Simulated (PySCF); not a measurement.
Gas-phase reaction: 2 B + O2 ⇌ 2 BO

Computed with PySCF and rigid-rotor harmonic-oscillator thermochemistry at 1 bar. 'Table' is the NASA 1993 thermochemical table (part measured, part estimated). After a fit of one offset per element over all species, the range-separated, M06-2X, PBE0/def2-QZVP and CCSD(T)/def2-TZVPP enthalpies, where run, lie to one side of the table for BO (+18 kJ/mol): a fault of the table's entry, another state or a shared error of the levels is possible; this was not checked at source. † marks an energy on the PBE0/def2-TZVP geometry and frequencies; other levels use their own. CCSD(T) freezes the core. 6-31G* has spherical d functions here. Open shells (unrestricted): B (multiplicity 2, electronic degeneracy 6), O2 (multiplicity 3), BO (multiplicity 2). Spin-orbit splitting is ignored; it lowers the true energy and changes the entropy of B. B3LYP is the form with VWN-RPA correlation. CCSD(T) isn't extrapolated to the basis-set limit; its ΔH°(298 K) is -1107.8 kJ in def2-SVP and -1080.2 kJ in def2-TZVPP. The harmonic model lacks anharmonicity and excited electronic states, which grow with temperature; levels with a mode under 35 cm⁻¹ are left out. The table's entry may be an old estimate for BO (not checked at source).

log10 K (1 bar standard state):

| T (K) | table | B3LYP/6-31G* | BLYP/def2-TZVP† | CCSD(T)/def2-SVP† |
|---|---|---|---|---|
| 500 | 111.4 | 108.7 | 109.7 | 110.2 |
| 600 | 91.9 | 89.6 | 90.4 | 90.8 |
| 1600 | 30.6 | 29.7 | 30.0 | 30.2 |
| 2000 | 23.2 | 22.5 | 22.7 | 22.9 |
| 2500 | 17.2 | 16.7 | 16.9 | 17.0 |
Ten kJ in ΔG° is worth 1.04 decades in K at 500 K and 0.21 at 2500 K.
